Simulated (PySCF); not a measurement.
C₂HN₂ (SMILES N#CC#[NH+]), charge +1, singlet, geometry from GFN2-xTB; PBE0/6-31G, IEF-PCM(water) in PySCF.

PySCF was given this input:
```python
from pyscf import gto, scf, dft, solvent

mol = gto.Mole()
mol.atom = '''
    N    -0.000000   -0.000000   -1.723776
    C    -0.000000   -0.000000   -0.578677
    C     0.000000    0.000000    0.788033
    N     0.000000    0.000000    1.935128
    H    -0.000000   -0.000000   -2.735602
'''
mol.basis = '6-31g'
mol.charge = 1
mol.spin = 0
mol.verbose = 4
mol.build()

mf = dft.RKS(mol)
mf.xc = 'pbe0'
mf = mf.PCM()
mf.with_solvent.method = 'IEF-PCM'
mf.with_solvent.eps = 78.3553
mf.kernel()
```

It wrote (shortened):

```
PySCF version 2.14.0

[INPUT] verbose = 4
[INPUT] num. atoms = 5
[INPUT] num. electrons = 26
[INPUT] charge = 1
[INPUT] spin (= nelec alpha-beta = 2S) = 0
[INPUT] symmetry False subgroup None
[INPUT] Mole.unit = angstrom
[INPUT] Symbol           X                Y                Z      unit          X                Y                Z       unit  Magmom
[INPUT]  1 N      0.000000000000   0.000000000000  -1.723776000000 AA    0.000000000000   0.000000000000  -3.257464540098 Bohr   0.0
[INPUT]  2 C      0.000000000000   0.000000000000  -0.578677000000 AA    0.000000000000   0.000000000000  -1.093541044585 Bohr   0.0
[INPUT]  3 C      0.000000000000   0.000000000000   0.788033000000 AA    0.000000000000   0.000000000000   1.489166547119 Bohr   0.0
[INPUT]  4 N      0.000000000000   0.000000000000   1.935128000000 AA    0.000000000000   0.000000000000   3.656861935977 Bohr   0.0
[INPUT]  5 H      0.000000000000   0.000000000000  -2.735602000000 AA    0.000000000000   0.000000000000  -5.169538565812 Bohr   0.0

nuclear repulsion = 84.3270661530575
number of shells = 22
number of NR pGTOs = 92
number of NR cGTOs = 38
basis = 6-31g
ecp = {}

******** <class 'pyscf.solvent._attach_solvent.PCMRKS'> ********
method = PCMRKS
initial guess = minao
damping factor = 0
level_shift factor = 0
DIIS = <class 'pyscf.scf.diis.CDIIS'>
diis_start_cycle = 1
diis_space = 8
diis_damp = 0
SCF conv_tol = 1e-09
SCF conv_tol_grad = None
SCF max_cycles = 50
direct_scf = True
direct_scf_tol = 1e-13
XC library pyscf.dft.libxc version 7.1.2
    S. Lehtola, C. Steigemann, M. J. T. Oliveira, and M. A. L. Marques,  SoftwareX 7, 1–5 (2018)
XC functionals = pbe0
    C. Adamo and V. Barone,  J. Chem. Phys. 110, 6158 (1999)
    M. Ernzerhof and G. E. Scuseria,  J. Chem. Phys. 110, 5029 (1999)
radial grids:
    Treutler-Ahlrichs [JCP 102, 346 (1995); DOI:10.1063/1.469408] (M4) radial grids

becke partition: Becke, JCP 88, 2547 (1988); DOI:10.1063/1.454033
pruning grids: <function nwchem_prune>
grids dens level: 3
symmetrized grids: False
atomic radii adjust function: <function treutler_atomic_radii_adjust>
small_rho_cutoff = 0
******** <class 'pyscf.solvent.pcm.PCM'> (In testing) ********

WARN: PCM is an experimental feature. It is still in testing.
Features and APIs may be changed in the future.

lebedev_order = 29 (302 grids per sphere)
eps = 78.3553
frozen = False
Set gradient conv threshold to 3.16228e-05
Initial guess from minao.
tot grids = 65848
PCM E_diel = -8.36168016255394e-05
Solvent Energy = -8.36168016255394e-05
init E= -186.739946736545
  HOMO = -0.369859363002869  LUMO = -0.109194326761889  gap/eV = 7.09306
PCM E_diel = -0.139865796236238
Solvent Energy = -0.139865796236238
cycle= 1 E= -185.700601655242  delta_E= 1.04  |g|= 0.413  |ddm|= 2.91
  HOMO = -0.410557385492117  LUMO = -0.183692271954005  gap/eV = 6.17331
PCM E_diel = -0.106391402713847
Solvent Energy = -0.106391402713847
cycle= 2 E= -185.578240596049  delta_E= 0.122  |g|= 0.848  |ddm|= 1.31
  HOMO = -0.462506554675219  LUMO = -0.167761477905326  gap/eV = 8.02042
PCM E_diel = -0.121173484250477
Solvent Energy = -0.121173484250477
cycle= 3 E= -185.750100260919  delta_E= -0.172  |g|= 0.0773  |ddm|= 0.88
  HOMO = -0.44911554631786  LUMO = -0.14898112987155  gap/eV = 8.16707
PCM E_diel = -0.12022096328361
Solvent Energy = -0.12022096328361
cycle= 4 E= -185.751423160286  delta_E= -0.00132  |g|= 0.0165  |ddm|= 0.0786
  HOMO = -0.448307838649331  LUMO = -0.149329134685637  gap/eV = 8.13562
PCM E_diel = -0.119943483793656
Solvent Energy = -0.119943483793656
cycle= 5 E= -185.751466604279  delta_E= -4.34e-05  |g|= 0.00875  |ddm|= 0.0187
  HOMO = -0.449120361726206  LUMO = -0.149551020481242  gap/eV = 8.15170
PCM E_diel = -0.120344800981641
Solvent Energy = -0.120344800981641
cycle= 6 E= -185.751482236983  delta_E= -1.56e-05  |g|= 0.00431  |ddm|= 0.0111
  HOMO = -0.449324719856283  LUMO = -0.149621033858419  gap/eV = 8.15535
PCM E_diel = -0.120251518654975
Solvent Energy = -0.120251518654975
cycle= 7 E= -185.751486238465  delta_E= -4e-06  |g|= 0.000418  |ddm|= 0.00272
  HOMO = -0.449277176631519  LUMO = -0.149596853202442  gap/eV = 8.15472
PCM E_diel = -0.120257615507792
Solvent Energy = -0.120257615507792
cycle= 8 E= -185.751486278517  delta_E= -4.01e-08  |g|= 4.08e-05  |ddm|= 0.000457
  HOMO = -0.44928000469202  LUMO = -0.149599639289787  gap/eV = 8.15472
PCM E_diel = -0.120259388586884
Solvent Energy = -0.120259388586884
cycle= 9 E= -185.751486278908  delta_E= -3.91e-10  |g|= 1.13e-06  |ddm|= 5.02e-05
  HOMO = -0.449279951145485  LUMO = -0.149599672254517  gap/eV = 8.15472
PCM E_diel = -0.120259345943636
Solvent Energy = -0.120259345943636
Extra cycle  E= -185.751486278908  delta_E= 7.96e-13  |g|= 2.32e-06  |ddm|= 3.31e-06
converged SCF energy = -185.751486278908
```
